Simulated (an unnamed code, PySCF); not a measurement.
Process, species as SMILES: CC(C)O [propan-2-ol] -> C[C](C)O + H atom (the C-H bond at the site shown breaks; other sites are not compared here)
Structures are relaxed separately at B3LYP-D3(BJ)/def2-TZVP in the unnamed code, one conformer each, not searched for the lowest.
Geometry of the first species:
```xyz
12

O      0.0347     1.3712    -0.1556
C     -0.0020     0.0373     0.3642
H      0.8765     1.7719     0.0865
H      0.0091     0.0792     1.4623
C     -1.3197    -0.5631    -0.0881
C      1.1999    -0.7688    -0.1098
H     -1.3550    -0.6146    -1.1781
H      1.2108    -0.8247    -1.2002
H     -2.1540     0.0500     0.2534
H      2.1353    -0.3089     0.2197
H     -1.4404    -1.5708     0.3127
H      1.1710    -1.7843     0.2909
```
Charge 0, spin multiplicity 1.

Quantity: bond dissociation energy (enthalpy at 298 K, with B3LYP-D3(BJ) rigid-rotor harmonic-oscillator terms from PySCF), in kJ/mol. Valence correlation only, unless marked. UHF or UKS for open shells. Spin-orbit coupling is left out. No relativistic terms. Basis-set limits of correlation are two-point, X^-3; Hartree-Fock from the larger set. [CCSD(T)-MP2]/basis is that difference in the basis named.

```tsv
level	program	bond dissociation energy (kJ/mol)
revPBE-D3(BJ)/def2-TZVPD	unnamed code + dftd3	360.1
B3LYP-D4/def2-TZVPD	unnamed code + dftd4	(withheld)
PBE0/STO-3G	unnamed code	455.5
PBE0-D4/def2-TZVP	unnamed code + dftd4	368.5
TPSSh/def2-TZVPD	PySCF	374.4
CAM-B3LYP-D4/def2-TZVPD	unnamed code + dftd4	379.4
LC-wPBE-D4/def2-TZVPD	unnamed code + dftd4	(withheld)
wB97X-V/def2-TZVPD	unnamed code	384.1
B2GP-PLYP-D3(BJ)/def2-TZVPD	unnamed code + dftd3	(withheld)
SCS-MP2/aug-cc-pVDZ	unnamed code	388.0
CCSD/6-31G	unnamed code	350.7
RI-MP2/CBS(cc-pVTZ,cc-pVQZ)+[CCSD(T)-MP2]/cc-pVDZ	unnamed code	(withheld)
```

Q: Some entries are withheld; supply them.

A: 
- B3LYP-D4/def2-TZVPD, bond dissociation energy (kJ/mol): 376.4
- LC-wPBE-D4/def2-TZVPD, bond dissociation energy (kJ/mol): 370.0
- B2GP-PLYP-D3(BJ)/def2-TZVPD, bond dissociation energy (kJ/mol): 380.8
- RI-MP2/CBS(cc-pVTZ,cc-pVQZ)+[CCSD(T)-MP2]/cc-pVDZ, bond dissociation energy (kJ/mol): 399.5
